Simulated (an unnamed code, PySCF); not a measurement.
C4H6ClF, SMILES C=C(Cl)[C@H](C)F. Atoms are numbered in the order given.

```xyz
12

C      1.5390    -0.3835     0.9515
C      0.5791     0.0433     0.1375
Cl     0.6823     1.5768    -0.6793
C     -0.6902    -0.7149    -0.1856
C     -1.9416    -0.0321     0.3394
F     -0.6006    -1.9774     0.3730
H      1.4303    -1.3579     1.4318
H      2.4319     0.2155     1.1412
H     -0.7477    -0.8372    -1.2822
H     -1.8805     0.0599     1.4343
H     -2.0422     0.9716    -0.0968
H     -2.8290    -0.6269     0.0782
```

Coordinates come from a ωB97X-D3(BJ)/def2-SVP optimisation. The structure was generated by enumeration; whether it is a known compound was not checked. Other conformers were not sampled.

Two levels are set side by side: PBE-D3(BJ)/def2-SVP (unnamed code) and ωB97X-D3(BJ)/def2-SVP (PySCF). Each level has its own optimised geometry; the coordinates shown are those of the second. Frequencies come from the Hessian of PySCF at each geometry. Differences are taken from unrounded values.

| quantity | ωB97X-D3(BJ) |
|---|---|
| mean bond length (Å) | 1.279 |
| bond C1–C2 (Å) | 1.329 |
| bond C2–Cl3 (Å) | 1.741 |
| bond C2–C4 (Å) | 1.513 |
| bond C4–C5 (Å) | 1.519 |
| bond C4–F6 (Å) | 1.383 |
| bond C1–H7 (Å) | 1.092 |
| bond C1–H8 (Å) | 1.092 |
| bond C4–H9 (Å) | 1.105 |
| bond C5–H10 (Å) | 1.100 |
| bond C5–H11 (Å) | 1.099 |
| bond C5–H12 (Å) | 1.100 |
| highest harmonic wavenumber (cm⁻¹) | 3310 |
| mean harmonic wavenumber (cm⁻¹) | 1360 |
| zero-point energy (kcal/mol) | 58.31 |

Task: What does PBE-D3(BJ) give, and how far is it from ωB97X-D3(BJ)? (The exact figures need the calculation; the answer reports its results.)

Result: 
| quantity | PBE-D3(BJ) | PBE-D3(BJ) minus ωB97X-D3(BJ) |
|---|---|---|
| mean bond length (Å) | 1.287 | 0.008 |
| bond C1–C2 (Å) | 1.341 | 0.012 |
| bond C2–Cl3 (Å) | 1.752 | 0.012 |
| bond C2–C4 (Å) | 1.516 | 0.003 |
| bond C4–C5 (Å) | 1.523 | 0.004 |
| bond C4–F6 (Å) | 1.393 | 0.010 |
| bond C1–H7 (Å) | 1.099 | 0.007 |
| bond C1–H8 (Å) | 1.098 | 0.006 |
| bond C4–H9 (Å) | 1.116 | 0.011 |
| bond C5–H10 (Å) | 1.108 | 0.007 |
| bond C5–H11 (Å) | 1.106 | 0.008 |
| bond C5–H12 (Å) | 1.107 | 0.007 |
| highest harmonic wavenumber (cm⁻¹) | 3214 | -96 |
| mean harmonic wavenumber (cm⁻¹) | 1302 | -57 |
| zero-point energy (kcal/mol) | 55.85 | -2.46 |

Exact exchange shortens and stiffens bonds; PBE has none. Differences between two approximate levels are no errors against the true value.
